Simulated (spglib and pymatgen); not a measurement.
Space group Pnma (No. 62); a = 5.6994 Å, b = 3.3603 Å, c = 10.7497 Å, α = β = γ = 90.00°

```csv
atom,site,symmetry,x,y,z
Ho,4c,.m.,0.0856,0.2500,0.8625
W,4c,.m.,0.4026,0.2500,0.1108
C,4c,.m.,0.1592,0.2500,0.2470
C,4c,.m.,0.2241,0.2500,0.5162
```

Problem. Decompose the zone-centre vibrations into irreducible representations and say which are IR or Raman active.

Solution. Point group mmm, 16 atoms in the primitive cell, 48 modes. Γ = 8Ag + 4B1g + 8B2g + 4B3g + 4Au + 8B1u + 4B2u + 8B3u. Acoustic: B1u + B2u + B3u. IR active: 7B1u + 3B2u + 7B3u. Raman active: 8Ag + 4B1g + 8B2g + 4B3g. Silent: 4Au. (Labels as in phonopy's character tables, standard setting.)

Coordinates from mp-1181041 of the Materials Project (computed, not measured). Analysis: spglib and pymatgen, 0.01 Å.
